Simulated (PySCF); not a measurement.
Gas-phase reaction: SiH3Cl + vinylsilane + 5 HCl = 2 CH3SiCl3 + 4 H2

Method: PySCF energies plus ideal-gas RRHO corrections (1 bar). † marks an energy on the PBE0/def2-TZVP geometry and frequencies; other levels use their own. MP2 and CCSD(T) freeze the core. 6-31G* has spherical d functions here. All species are closed-shell singlets. MP2 isn't extrapolated to the basis-set limit; its ΔH°(298 K) is -598.8 kJ in def2-SVP and -661.0 kJ in def2-TZVPP. CCSD(T) isn't extrapolated to the basis-set limit. The harmonic model lacks anharmonicity and excited electronic states, which grow with temperature; levels with a mode under 35 cm⁻¹ are left out. Internal rotation in vinylsilane, CH3SiCl3 is treated as a harmonic vibration of one conformer, which makes the entropy rough.

ΔH° and ΔS° at 298 K: CCSD(T)/def2-SVP† -540 kJ, -250 J/K; HF/6-31G* -558 kJ, -256 J/K; MP2/def2-TZVPP† -661 kJ, -250 J/K; PBE0/def2-QZVP† -611 kJ, -250 J/K; LDA/def2-TZVP† -668 kJ, -250 J/K.

### Question
With the heat capacities included, give log10 K (1 bar) at 600, 1400, 1600, 1800, 2500 K from CCSD(T)/def2-SVP†, HF/6-31G*, MP2/def2-TZVPP†, PBE0/def2-QZVP†, LDA/def2-TZVP†.

### Answer
```csv
T (K),CCSD(T)/def2-SVP†,HF/6-31G*,MP2/def2-TZVPP†,PBE0/def2-QZVP†,LDA/def2-TZVP†
600,34.5,35.7,45.0,40.7,45.6
1400,8.7,9.2,13.2,11.4,13.5
1600,6.4,6.7,10.3,8.7,10.6
1800,4.5,4.9,8.1,6.6,8.3
2500,0.5,0.7,3.0,2.0,3.2
```
